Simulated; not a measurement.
# LuSF (R-3m): the host for defect calculations, part 2 of 2

Before any defect goes in: LuSF (R-3m) at rest, and how it screens a charge.

Plane-wave PAW DFT, PBEsol; relaxation of the host's cell and atoms (the session's first sound run).

So far: The structure; Host cell relaxation. The relaxed cell has a = 3.883, c = 24.707 Å (conventional setting).

## Step 3: Dielectric tensors of the host

The response to a uniform electric field gives the electronic dielectric tensor.

This step: plane-wave PAW DFPT, PBEsol; dielectric tensors, Born charges and zone-centre modes of the host.

eps/input.yaml reads:

```yaml
crystal:
  lattice:
    - [1.9417154771, 1.1210499534, 8.2355939927]
    - [-1.9417154771, 1.1210499534, 8.2355939927]
    - [0.0, -2.2420999068, 8.2355939927]
  atoms:
    - { symbol: Lu, position: [1.0, 0.0, 0.0] }
    - { symbol: Lu, position: [0.5, 0.5, 0.5] }
    - { symbol: S, position: [0.6087981429, 0.6087981429, 0.6087981429] }
    - { symbol: S, position: [0.3912018571, 0.3912018571, 0.3912018571] }
    - { symbol: F, position: [0.8177703642, 0.8177703642, 0.8177703642] }
    - { symbol: F, position: [0.1822296358, 0.1822296358, 0.1822296358] }
basis:
  ecutwfc: 420
hamiltonian:
  xc: pbesol
kpoints:
  mp_grid: { grid: [7, 7, 7] }
scf:
  occupations: { method: fixed }
  max_iter: 100
phonons:
  method: dfpt
  dielectric: true
  rigid_motions: translations
```

Command:

```bash
dft run input.yaml --threads 4 --pin off --max-ram 6594MiB --backend cpu --events-out ev --progress --plain --runs-dir out
```

Numbers of over 12 decimals in the logs are rounded to 6 here.

What it wrote:

```text
[...]
Crystal: 6 atoms, lattice volume = 107.561 Å³
Basis set: ecut = 420 eV, 2121 PW (Γ), exchange–correlation on 120×120×120 points (8 copies of the dense FFT grid, shifted against one another)
Bands: 46, of which v1, the nominal top of the filled ones, is band 38 counted from 1 (37 counted from 0)
Symmetry: 12 space group operations
k-points: 100 of 343 (irreducible under 2 space group operations, time reversal used)
[...]
SCF iter   1: F=—  HF=-32605.601458 eV  |F-HF|=—  |Δ(HF+E_count)|=         —  Δρ=1.05e-2  dr2=9.82e-2  ethr=1.77e-3  ⟨swp⟩=5.5  Hψ=17683  notcnv=0  defer=507
[...]
SCF iter  13: F=-32605.570099 eV  HF=-32605.570099 eV  |F-HF|=3.64e-12  |Δ(HF+E_count)|=  7.28e-12  Δρ=7.78e-8  dr2=7.99e-12  ethr=1.00e-12  ⟨swp⟩=8.4  Hψ=31117  notcnv=0
SCF 1 converged in 13 iterations: F = -32605.570099 eV  dr2 = 7.99e-12
[...]
NSCF: frozen V_eff on 10 k-points
DFPT response loops at Γ: preconditioner auto → Resta (q_TF=auto, 2.575 Å⁻¹)  ε∞=5.2 (no band partly filled); β = 1.00, the filter's whole step (`scf.mixing.beta` (0.50) is not read by the response loops at its default; [...]
── the response to a field inside a basis, on 10×10×10 k-points: an SCF that follows is theirs, and a resumed run solves both again ──
Bands: 39, of which v1, the nominal top of the filled ones, is band 38 counted from 1 (37 counted from 0)
k-points: 110 of 1000
[...]
Eigensolver: Dense (110 Hₖ)
SCF iter   1: F=—  HF=-32605.490938 eV  |F-HF|=—  |Δ(HF+E_count)|=         —  Δρ=3.66e-4  dr2=3.51e-5  ethr=1.00e-1
[...]
SCF iter   5: F=-32605.490958 eV  HF=-32605.490958 eV  |F-HF|=2.00e-8  |Δ(HF+E_count)|=   5.09e-7  Δρ=1.05e-5  dr2=9.22e-8  ethr=5.31e-10
SCF 1 converged in 5 iterations: F = -32605.490958 eV  dr2 = 9.22e-8
[...]
SCF converged after 13 iterations
Free energy (F): -32605.570099 eV
[...]
Internal energy: -32605.570099 eV  (E = F + TS)
E sigma→0 (E₀):  -32605.570099 eV
Fermi energy:    9.470273 eV
[...]
--- Band table (eV; the first three rows and the last of 100) ---
[...]
[... further k-points left out ...]
--- Phonons (Γ-DFPT): 8 representative perturbations + reference, on 100 of 343 k-points (Σ response iterations 37) ---
  k mesh reduced under 2 symmetry operations, with k and −k counted as one. Each operation leaves every solved perturbation unchanged. A smaller set is not considered because the run solves the response to a homogeneous field
  ASR residual: 4.707e-5 → 0.000e0 eV/Å²; symmetrization residual: 4.029e-5 eV/Å²
  ASR residual per site (eV/Å²): 2.22e-5 6.02e-6 2.73e-5 2.73e-5 4.71e-5 4.71e-5
  Γ frequencies (cm⁻¹): 0.00 0.00 0.00 44.79 44.79 128.16 184.17 184.17 198.46 200.03 218.41 218.41 219.58 219.58 295.30 340.94 460.33 460.33
  ε∞ (high-frequency dielectric tensor):
        5.186522     0.000000     0.000000
        0.000000     5.186522    -0.000000
        0.000000     0.000000     5.231033
  ε⁰ (static dielectric tensor: ions relaxed, cell fixed):
       15.674560    -0.000000     0.000000
       -0.000000    15.674560    -0.000000
        0.000000    -0.000000    13.529075
  ε⁰ − ε∞ (ionic part):
       10.488039    -0.000000     0.000000
       -0.000000    10.488039    -0.000000
        0.000000    -0.000000     8.298042
  softest optical mode at Γ: 44.79 cm⁻¹; the repairs (sum rule, projections) moved no ω² at Γ by more than (3.32 cm⁻¹)²
  Born effective charges Z* (e; rows j = field, columns β = displacement):
    site 0:
         4.19699   -0.00000    0.00000
         0.00000    4.19699   -0.00000
         0.00000   -0.00000    2.13580
    site 1:
         3.69733    0.00000    0.00000
        -0.00000    3.69733   -0.00000
         0.00000   -0.00000    5.40289
    site 2:
        -2.26593   -0.00000   -0.00000
        -0.00000   -2.26593    0.00000
        -0.00000   -0.00000   -2.56926
    site 3:
        -2.26593   -0.00000   -0.00000
        -0.00000   -2.26593    0.00000
        -0.00000    0.00000   -2.56926
    site 4:
        -1.68123    0.00000   -0.00000
        -0.00000   -1.68123   -0.00000
        -0.00000    0.00000   -1.20009
    site 5:
        -1.68123    0.00000   -0.00000
        -0.00000   -1.68123   -0.00000
        -0.00000    0.00000   -1.20009
  Z* charge neutrality: 4.621e-3 e pre-enforcement
  solved inside a basis spanned on kpoints, on 10×10×10 k-points, its susceptibility summed on 12×12×12: ε∞ is read to err by 1.8e-2, Z* by 2.8e-2 e (field_mesh: kpoints solves on kpoints); Z* is corrected for what the basis lacks
  optical modes at Γ without the LO–TO term, one row a degenerate level:
      ω (cm⁻¹)  modes    IR ((D/Å)²/amu)
         44.79      2             0.0469
        128.16      1             0.4599
        184.17      2            31.2322
        198.46      1             0.0000
        200.03      1            14.4665
        218.41      2             0.0000
        219.58      2             5.4802
        295.30      1             2.5226
        340.94      1             0.0000
        460.33      2             0.0000
  optical modes at Γ + LO–TO along q̂ = [1.0000, 0.0000, 0.0000]:
      ω (cm⁻¹)  modes    IR ((D/Å)²/amu)
         44.79      1             0.0234
         45.11      1             0.0024
        128.16      1             0.4599
        184.17      1            15.6161
        198.46      1             0.0000
        200.03      1            14.4665
        213.67      1             0.1289
        218.41      2             0.0000
        219.58      1             2.7401
        295.30      1             2.5226
        326.68      1            18.2483
        340.94      1             0.0000
        460.33      2             0.0000
  optical modes at Γ + LO–TO along q̂ = [0.0000, 1.0000, 0.0000]:
      ω (cm⁻¹)  modes    IR ((D/Å)²/amu)
         44.79      1             0.0234
         45.11      1             0.0024
        128.16      1             0.4599
        184.17      1            15.6161
        198.46      1             0.0000
        200.03      1            14.4665
        213.67      1             0.1289
        218.41      2             0.0000
        219.58      1             2.7401
        295.30      1             2.5226
        326.68      1            18.2483
        340.94      1             0.0000
        460.33      2             0.0000
  optical modes at Γ + LO–TO along q̂ = [0.0000, 0.0000, 1.0000]:
      ω (cm⁻¹)  modes    IR ((D/Å)²/amu)
         44.79      2             0.0469
        130.08      1             0.0368
        184.17      2            31.2322
        198.46      1             0.0000
        218.41      2             0.0000
        219.58      2             5.4802
        270.56      1             2.6622
        340.94      1             0.0000
        345.92      1            14.7500
        460.33      2             0.0000
```

Run time: 7.5 min. Hardware: 4 threads of Arm Neoverse V2, shared host; peak memory 2.5 GiB; 29 min of CPU time.

The column dr2 measures how far the density is from self-consistency, as an energy; F and HF (Harris–Foulkes) agree once it is small.

Electronic dielectric tensor:

```
5.19 0.00 0.00
0.00 5.19 0.00
0.00 0.00 5.23
```

Static dielectric tensor:

```
15.67  0.00  0.00
 0.00 15.67  0.00
 0.00  0.00 13.53
```

The principal values of the electronic dielectric tensor are 5.19, 5.19 and 5.23. The principal values of the static dielectric tensor are 13.53, 15.67 and 15.67.

## Step 4: Outcome

| Item | Value |
| --- | --- |
| primitive cell vectors, lengths | 8.535, 8.535, 8.535 Å |
| electronic dielectric constant | principal values (5.19, 5.19, 5.23) |
| static dielectric constant | principal values (13.53, 15.67, 15.67) |
| gap on the k-mesh of the response run (PBEsol) | 2.19 eV |

In words: First to last step the energy falls by 0.091 eV, across changes of basis; the largest move, 0.36 Å, is that of F5 and 1 other atom alike. The k-mesh can miss the band edges, so this gap is an upper bound at this level. All at zero temperature.

[Logs are printed without paths, hosts, clocks, repeated set-up lines and the standing remarks that a program may print on its own settings, such as how far it seeks lower states.]

[Hosts, paths, dates, database ids (printed as entryN), source tags and the programs' standing remarks are cut or masked in the printed files.]

[Runs of the host that timed out are not shown.]

[For some hosts the program warned that the k-mesh of the response run may be too coarse for force constants and the static dielectric constant; such warnings are not always shown.]
